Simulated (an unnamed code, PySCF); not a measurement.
Species: C$_{2}$H$_{2}$, charge 0, multiplicity 1. SMILES: [CH2][C]
Coordinates optimised at B3LYP-D3(BJ)/def2-TZVP (unnamed code):
```xyz
4

C      0.0080     0.0026    -0.4744
C     -0.0137    -0.0045     0.8162
H      0.9085     0.2952    -1.0090
H     -0.8741    -0.2838    -1.0421
```

Quantity: vertical ionisation energy (to the doublet state of charge +1; each state is the SCF solution reached for its spin; the UHF <S^2> is 0.98 for the doublet (pure: 0.75); for the doublet T1 is 0.057; for the singlet the Hartree-Fock reference is unstable and T1 is 0.017), in eV. Cores are frozen in the correlated levels unless marked. UHF or UKS for open shells. Spin-orbit coupling is left out. No relativistic terms. Basis-set limits of correlation are two-point, X^-3; Hartree-Fock from the larger set.

```
level                                 program  vertical ionisation energy (eV)
------------------------------------  -------  -------------------------------
HF/def2-SVPD                          unnamed                            10.01
PBE0/def2-TZVPD                       unnamed                            11.18
MP2/def2-SVPD                         unnamed                            11.32
MP2/aug-cc-pVTZ                       unnamed                            11.55
RI-MP2/aug-cc-pVTZ                    unnamed                            11.85
RI-MP2/aug-cc-pVQZ                    unnamed                            11.91
CCSD(T)/CBS(def2-TZVPPD,def2-QZVPPD)  unnamed                            11.37
```

For comparison, minus the highest occupied orbital energy (PySCF): 9.35 eV at MN15/def2-TZVPD, 7.20 eV at M06-L/def2-TZVPD, 6.92 eV at BLYP/def2-TZVPD.
